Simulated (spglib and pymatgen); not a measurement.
## SrP2 in P2₁/c

Space group P2₁/c (No. 14); a = 6.1540 Å, b = 11.9439 Å, c = 7.4893 Å, α = γ = 90.00°, β = 126.74°

```json
[
 {"atom": "Sr", "site": "4e", "symmetry": "1", "x": "0.7887", "y": "0.3338", "z": "0.1851"},
 {"atom": "Sr", "site": "2b", "symmetry": "-1", "x": "0.5000", "y": "0.5000", "z": "0.5000"},
 {"atom": "P", "site": "4e", "symmetry": "1", "x": "0.0689", "y": "0.1020", "z": "0.2161"},
 {"atom": "P", "site": "4e", "symmetry": "1", "x": "0.2069", "y": "0.3680", "z": "0.0638"},
 {"atom": "P", "site": "4e", "symmetry": "1", "x": "0.3365", "y": "0.1934", "z": "0.1654"}
]
```

Question: Expand the sites to the full conventional cell.

Answer: 18 atoms, in fractional coordinates:

| atom | x | y | z |
|---|---|---|---|
| Sr | 0.2113 | 0.6662 | 0.8149 |
| Sr | 0.2113 | 0.8338 | 0.3149 |
| Sr | 0.7887 | 0.1662 | 0.6851 |
| Sr | 0.7887 | 0.3338 | 0.1851 |
| Sr | 0.5000 | 0.0000 | 0.0000 |
| Sr | 0.5000 | 0.5000 | 0.5000 |
| P | 0.0689 | 0.1020 | 0.2161 |
| P | 0.0689 | 0.3980 | 0.7161 |
| P | 0.9311 | 0.6020 | 0.2839 |
| P | 0.9311 | 0.8980 | 0.7839 |
| P | 0.2069 | 0.1320 | 0.5638 |
| P | 0.2069 | 0.3680 | 0.0638 |
| P | 0.7931 | 0.6320 | 0.9362 |
| P | 0.7931 | 0.8680 | 0.4362 |
| P | 0.3365 | 0.1934 | 0.1654 |
| P | 0.3365 | 0.3066 | 0.6654 |
| P | 0.6635 | 0.6934 | 0.3346 |
| P | 0.6635 | 0.8066 | 0.8346 |

Structure: Materials Project mp-1105302, relaxed with DFT. Analysis: spglib and pymatgen, 0.01 Å.
